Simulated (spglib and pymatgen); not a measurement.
ZnPdF6: a form to analyse

ZnPdF6: trigonal, a = 4.9370 Å, b = 4.9370 Å, c = 13.6669 Å, α = 90.00°, β = 90.00°, γ = 120.00°.

### Question
Give the spacings of the planes (2 -1 0) and (1 -2 2) and the angle between them.

### Answer
d(2 -1 0) = 2.468 Å, d(1 -2 2) = 2.322 Å, angle between normals 61.9°; both lie in the zone [-2 -4 -3].

### Question
Compute d for (-2 3 2) and (1 -1 0) and their interplanar angle.

### Answer
d(-2 3 2) = 1.573 Å, d(1 -1 0) = 4.276 Å, angle between normals 156.9°; both lie in the zone [2 2 -1].

### Question
Give the spacings of the planes (101) and (331) and the angle between them.

### Answer
d(101) = 4.081 Å, d(331) = 0.821 Å, angle between normals 32.5°; both lie in the zone [-3 2 3].

Coordinates from mp-13983 of the Materials Project (computed, not measured). Worked out with spglib and pymatgen to 0.01 Å.
